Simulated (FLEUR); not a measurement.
Worked example: self-consistent single point of ZrO2 (I4mm, 3 atoms in the cell) in FLEUR.

Method: PBE, all-electron FLAPW (FLEUR), scalar-relativistic valence.

```
ZrO2
1.0
    0.00000     2.55773     2.55773
    2.55773     0.00000     2.55773
    2.55773     2.55773     0.00000
Zr O
1 2
Direct
  0.00977   0.00977   0.99023
  0.25000   0.25000   0.25000
  0.75000   0.75000   0.75000
```

Reference input (self-consistent single point, DFT, PBE, all-electron FLAPW (FLEUR), scalar-relativistic valence): Kmax = 4.3 1/bohr; GmaxXC = 17.2 1/bohr; xcFunctional = pbe; jspins = 1; l_soc = F; mode = hist; fermiSmearingEnergy = 0.00036749 Htr; mesh (inpgen div1-3) = 4 4 4; inpgen gamma flag = true; Gmax = 17.2 1/bohr; numbands = 0; maxIterBroyd = 99. This run's input differs from it in these lines:

```diff
@@ -35,3 +35,3 @@
    <cell>
-      <bzIntegration valenceElectrons="24.0" mode="hist" fermiSmearingEnergy="0.00036749">
+      <bzIntegration valenceElectrons="24.0" mode="hist" fermiSmearingEnergy="0.03674932">
          <kPointListSelection listName="default-1"/>
```

Output (repeated stretches shortened):

```
 Iteration:     1   Distance:      28.37911246 me/bohr^3
 Iteration:     2   Distance:      23.94723229 me/bohr^3
 Iteration:     3   Distance:       8.49877454 me/bohr^3
 Iteration:     4   Distance:      11.68374431 me/bohr^3
 Iteration:     5   Distance:       1.19887264 me/bohr^3
   [... 9 lines left out ...]
 Iteration:    15   Distance:       0.00010586 me/bohr^3
 Iteration:    16   Distance:       0.00007878 me/bohr^3
 Iteration:    17   Distance:       0.00001157 me/bohr^3
 Iteration:    18   Distance:       0.00000102 me/bohr^3
 Reset of history
 Run finished successfully
 Stop message:
   Structural relaxation: new displacements generated

[file out, last iteration]
             iter=     19
[...]
          total density-effective poten   -6.0701488506E+03
          total charge density-energy d   -1.3149901465E+02
 Updated energy parameters for spin:           1
[...]
 fermi energy and band-weighting factors:
    0.702517    0.703472    0.884838

[...]
FERMIE:
          first approx. to ef    (T=0)  :   0.350832 htr   (energy of the highest occ. eigenvalue)
          number of occ. states  (T=0)  :        156
          first approx. to seigv (T=0)  :  -4.336233 htr
          sum of weights of occ. states :  12.000000
          sum of semicore charge        :   0.000000 e
FERHIS:  Fermi-Energy by histogram:
          bandgap                     :   0.137957 htr
   [... lines left out ...]
          charge neutrality (T=0)     :   0.000000    (zero if the highest occ. eigenvalue is "entirely" occupied)
     EF_NEWTON:  Adjust Fermi-Energy by Newton-Method.
 Direct bandgap for spin            1 :   0.14992561379055597       Htr
 ---->    free energy=                     -3749.9537649471 htr
   [... lines left out ...]
      extrapolation for T->0
 ---->    total electron energy=           -3749.9114200443 htr
 ***** TOTAL FORCES ON ATOMS *****
 TOTAL FORCE FOR ATOM TYPE=  1  X=  0.000   Y=  0.000   Z=  0.094
                       FX_TOT= 0.000000 FY_TOT= 0.000000 FZ_TOT=-0.006467
 TOTAL FORCE FOR ATOM TYPE=  2  X=  2.417   Y=  2.417   Z=  2.417
                       FX_TOT= 0.000000 FY_TOT= 0.000000 FZ_TOT= 0.003072
```

The run converged in 18 iterations. FLEUR gives forces in its relaxation mode, with a further iteration, so its stop message speaks of a relaxation. Against the reference run the free energy falls by 217 meV/atom, the largest force goes from 0.227 to 0.333 eV/Å and the gap on the mesh goes from 3.322 to 3.754 eV.

The starting cell has typed, rounded lattice constants, without a prior relaxation at this level. Its lattice was rescaled by up to half a per cent. One atom was moved a little off its site on purpose. Values depend on the basis (sphere radii, cutoffs, local orbitals), which need not be converged.

Cost on one core of a shared machine: roughly 50 s.
